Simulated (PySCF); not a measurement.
Gas-phase reaction: 2 SiCl₃ + Si(NH₂)₄ = 2 SiCl₃NH₂ + N₂ + SiH₄

Method: PySCF energies plus ideal-gas RRHO corrections (1 bar). † marks an energy on the PBE0/def2-TZVP geometry and frequencies; other levels use their own. 6-31G* has spherical d functions here. Open shells (unrestricted): SiCl₃ (multiplicity 2); the rest are closed-shell singlets. B3LYP is the form with VWN-RPA correlation. Si(NH₂)₄, SiCl₃NH₂: computed as isolated molecules; such fragments, hydroxides, amides, oligomers or adducts are transient or little studied in the gas. The harmonic model lacks anharmonicity and excited electronic states, which grow with temperature; levels with a mode under 35 cm⁻¹ are left out. Internal rotation in Si(NH₂)₄, SiCl₃NH₂ is treated as a harmonic vibration of one conformer, which makes the entropy rough.

ΔH° and ΔS° at 298 K: B3LYP/6-31G* -178 kJ, 137 J/K; B3LYP/def2-TZVP† -138 kJ, 139 J/K; BLYP/def2-TZVP† -144 kJ, 139 J/K.

**Question.** With the heat capacities included, give log10 K (1 bar) at 1200, 1400, 1600, 2000, 2500 K from B3LYP/6-31G*, B3LYP/def2-TZVP†, BLYP/def2-TZVP†.

**Answer.** 
```csv
T (K),B3LYP/6-31G*,B3LYP/def2-TZVP†,BLYP/def2-TZVP†
1200,14.8,13.2,13.4
1400,13.6,12.3,12.5
1600,12.8,11.6,11.8
2000,11.6,10.7,10.8
2500,10.6,9.9,10.1
```
